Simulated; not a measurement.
# Direct or indirect: MgIBr sheet (P3m1)

```xyz
3
Lattice="4.0580 0.0000 0.0000 2.0290 3.5143 0.0000 0.0000 0.0000 30.2741" Properties=species:S:1:pos:R:3 pbc="T T T"
I     2.0290    1.1714   11.2227
Br    0.0000    0.0000    8.0531
Mg    4.0580    2.3429    9.4956
```

Method: PBE, independent particles, without spin-orbit coupling, line width 0.15 eV (Gaussian). The band structure gives a fundamental gap of 3.56 eV. The spectrum of vertical transitions near the edge:

| E (eV) | absorbance (%), E ∥ xy |
| --- | --- |
| 3.12 | 0.00 |
| 3.24 | 0.00 |
| 3.36 | 0.02 |
| 3.48 | 0.15 |
| 3.60 | 0.44 |
| 3.72 | 0.62 |
| 3.84 | 0.64 |
| 3.96 | 0.61 |
| 4.08 | 0.58 |
| 4.20 | 0.57 |
| 4.32 | 0.73 |
| 4.44 | 1.43 |
| 4.56 | 2.50 |
| 4.68 | 3.15 |
| 4.80 | 3.66 |
| 4.92 | 4.25 |

(1) Is the gap direct or indirect, and about where do vertical transitions set in?

## Answers

(1) Direct: the band path has its least direct gap at the fundamental one, 3.56 eV, and the curves rise from there. Lines are broadened by 0.15 eV, which spreads the edge.

Cells made by substitution are models, which may or may not match a known phase.

Measured cost of the runs behind these results (PBE, MgIBr, 3 atoms, k-mesh 6×6×1, cutoff 420 eV), all on 4 threads of Arm Neoverse V2, shared host:

| run | dense mesh | wall time |
| --- | --- | --- |
| cell relaxation | – | 8.1 s |
| SCF and bands | – | 6.7 s |
| SCF and optical response | 15×15×1 | 68 s |

[Logs are printed without paths, hosts, clocks, repeated set-up lines and the standing remarks that a program may print on its own settings, such as how far it seeks lower states.]
